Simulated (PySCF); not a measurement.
Gas-phase reaction: SiF₂ + Cl₂ ⇌ SiCl₂F₂

Computed with PySCF (xtb for GFN2) and rigid-rotor harmonic-oscillator thermochemistry at 1 bar. † marks an energy on the PBE0/def2-TZVP geometry and frequencies; other levels use their own. All species are closed-shell singlets.

PBE0/def2-TZVP gives ΔH°(298 K) = -499 kJ.

Q: What do GFN2-xTB, PBE/def2-TZVP†, M06-2X/def2-TZVP† give?

A: GFN2-xTB: -364 kJ; PBE/def2-TZVP†: -465 kJ; M06-2X/def2-TZVP†: -503 kJ. For scale, ΔH°(298 K) is -499 kJ at this level, -492 kJ at ωB97M-V/def2-TZVP†, and runs from -533 to -364 kJ over the 20 levels computed († marks an energy on the PBE0/def2-TZVP geometry).
